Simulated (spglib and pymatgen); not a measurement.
Simulated powder pattern, Co Kα, λ = 1.79026 Å (kinematic, ideal powder, no thermal factors, no anomalous dispersion; the 14 strongest lines at most, above 1 %, up to 2θ = 90°):

```tsv
2θ (°)	I/Imax (%)
8.39	76
11.69	61
13.94	16
28.09	17
29.54	34
33.92	100
34.04	56
34.60	19
35.40	19
43.83	21
47.58	45
48.30	17
49.36	32
61.32	21
```

**Question.** Which structure gives this pattern?
(A) Y3IrI3, P2₁/m (No. 11), a = 8.8072 Å, b = 4.2876 Å, c = 12.2613 Å, α = γ = 90.00°, β = 93.86°
(B) YCI, C2/m (No. 12), a = 7.2787 Å, b = 3.9131 Å, c = 10.7302 Å, α = γ = 90.00°, β = 93.67°
(C) YSiIr, Pnma (No. 62), a = 6.8523 Å, b = 4.2218 Å, c = 7.4363 Å, α = β = γ = 90.00°
(D) Y2Co2I, P6₃/mmc (No. 194), a = b = 3.9846 Å, c = 17.0005 Å, α = β = 90.00°, γ = 120.00°

**Answer.** A, Y3IrI3, P2₁/m (No. 11), a = 8.8072 Å, b = 4.2876 Å, c = 12.2613 Å, α = γ = 90.00°, β = 93.86°

Other candidates: Y2Co2I, DFT-relaxed, Materials Project mp-1205726; YSiIr, DFT-relaxed, Materials Project mp-1102268; YCI, DFT-relaxed, Materials Project mp-23062.

Structure: Materials Project mp-28748, relaxed with DFT. By spglib and pymatgen, symprec 0.01 Å.
